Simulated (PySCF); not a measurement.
Gas-phase reaction: 2 H3SiSiCl3 + H2 → 2 SiH2Cl2 + 2 SiH2Cl

Method: PySCF energies plus ideal-gas RRHO corrections (1 bar). † marks an energy on the PBE0/def2-TZVP geometry and frequencies; other levels use their own. 6-31G* has spherical d functions here. Open shells (unrestricted): SiH2Cl (multiplicity 2); the rest are closed-shell singlets. B3LYP is the form with VWN-RPA correlation. H3SiSiCl3, SiH2Cl: computed as isolated molecules; such fragments, hydroxides, amides, oligomers or adducts are transient or little studied in the gas.

B3LYP/def2-TZVP† gives ΔH°(298 K) = 276 kJ.

Problem. What do B3LYP/6-31G*, LDA/def2-TZVP†, M06-2X/def2-TZVP† give?

Solution. B3LYP/6-31G*: 287 kJ; LDA/def2-TZVP†: 368 kJ; M06-2X/def2-TZVP†: 302 kJ. For scale, ΔH°(298 K) is 276 kJ at this level, 328 kJ at ωB97M-V/def2-TZVP†, and runs from 142 to 368 kJ over the 19 levels computed.
